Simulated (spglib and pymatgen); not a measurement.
Space group Pnma (No. 62); a = 7.2126 Å, b = 4.4637 Å, c = 7.4728 Å, α = β = γ = 90.00°

```json
[
 {"atom": "Nd", "site": "4c", "symmetry": ".m.", "x": "0.4831", "y": "0.2500", "z": "0.3042"},
 {"atom": "Ge", "site": "4c", "symmetry": ".m.", "x": "0.1782", "y": "0.7500", "z": "0.4145"},
 {"atom": "Ir", "site": "4c", "symmetry": ".m.", "x": "0.1956", "y": "0.2500", "z": "0.5906"}
]
```

Q: Do the factor-group analysis of the Γ-point phonons.

A: Point group mmm, 12 atoms in the primitive cell, 36 modes. Γ = 6Ag + 3B1g + 6B2g + 3B3g + 3Au + 6B1u + 3B2u + 6B3u. Acoustic: B1u + B2u + B3u. IR active: 5B1u + 2B2u + 5B3u. Raman active: 6Ag + 3B1g + 6B2g + 3B3g. Silent: 3Au. (Labels as in phonopy's character tables, standard setting.)

Q: Which tensor components does the point group allow?

A: 
```
Property                                                                                Value
------------------------  -------------------------------------------------------------------
Point group                                                                               mmm
Centre of inversion                                                                       yes
Chiral (Sohncke) group                                                                     no
Spontaneous polarisation                                                            forbidden
Dielectric tensor                                       3 independent; non-zero ε11, ε22, ε33
Piezoelectric tensor                                                                 all zero
Elastic tensor            9 independent; non-zero C11, C12, C13, C22, C23, C33, C44, C55, C66
```

(Cartesian frame: a along x, b in the xy plane; Voigt indices.)

The structure is the DFT-relaxed one (GGA, GGA+U or r2SCAN) of Materials Project entry mp-1103641. (spglib and pymatgen; tolerance 0.01 Å.)
